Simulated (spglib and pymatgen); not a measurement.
# SmYCo₁₀ structure problem

```
CELL_PARAMETERS angstrom
      3.93032     0.00000     0.00000
      0.00000     4.91039     0.00000
      0.00000     0.00000     8.51663
ATOMIC_POSITIONS crystal
  Sm 0.00000 0.50000 0.00000
  Y  0.00000 0.00000 0.50000
  Co 0.00000 0.50000 0.33391
  Co 0.00000 0.50000 0.66609
  Co 0.00000 0.00000 0.83244
  Co 0.00000 0.00000 0.16756
  Co 0.50000 0.50000 0.50000
  Co 0.50000 0.00000 0.00000
  Co 0.50000 0.75106 0.25149
  Co 0.50000 0.24894 0.74851
  Co 0.50000 0.24894 0.25149
  Co 0.50000 0.75106 0.74851
```

**Question.** Compute the reciprocal basis b1, b2, b3 (a_i·b_j = 2π δ_ij).

**Answer.** rows in 1/Å:
```
1.5986  0.0000  0.0000
0.0000  1.2796  0.0000
0.0000  0.0000  0.7378
```

Zone volume 1.509 Å⁻³.

**Question.** How many irreducible k-points remain of a Γ-centred 11×9×5 mesh, with time reversal?

**Answer.** 90 of 495.

The structure is the DFT-relaxed one (GGA, GGA+U or r2SCAN) of Materials Project entry mp-1219018. Worked out with spglib and pymatgen to 0.01 Å.
